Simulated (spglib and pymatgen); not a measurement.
Simulated powder pattern, Cu Kα1, λ = 1.54056 Å (kinematic, ideal powder, no thermal factors, no anomalous dispersion; the 14 strongest lines at most, above 1 %, up to 2θ = 90°):

```
2θ (°)  I/Imax (%)
------  ----------
32.61          9.9
32.93           33
34.95          100
36.58           42
41.93          7.1
47.73           15
48.31          8.4
49.80          5.7
54.32           13
55.70          7.8
61.60           17
66.05           10
69.70           11
80.51          8.6
```

Task: Which structure gives this pattern?
A) SmPPd, P6₃/mmc (No. 194), a = b = 4.1904 Å, c = 7.7367 Å, α = β = 90.00°, γ = 120.00°
B) SmCdIn, P-3m1 (No. 164), a = b = 4.8671 Å, c = 7.6424 Å, α = β = 90.00°, γ = 120.00°
C) Sm2CdPd2, P4/mbm (No. 127), a = b = 7.7613 Å, c = 3.8075 Å, α = β = γ = 90.00°
D) SmGa3Pd, I-4m2 (No. 119), a = b = 4.1618 Å, c = 10.7505 Å, α = β = γ = 90.00°

Result: C, Sm2CdPd2, P4/mbm (No. 127), a = b = 7.7613 Å, c = 3.8075 Å, α = β = γ = 90.00°

Other candidates: SmPPd, DFT-relaxed, Materials Project mp-10868; SmCdIn, DFT-relaxed, Materials Project mp-1219107; SmGa3Pd, DFT-relaxed, Materials Project mp-1219024.

Structure: Materials Project mp-12975, relaxed with DFT. (spglib and pymatgen; tolerance 0.01 Å.)
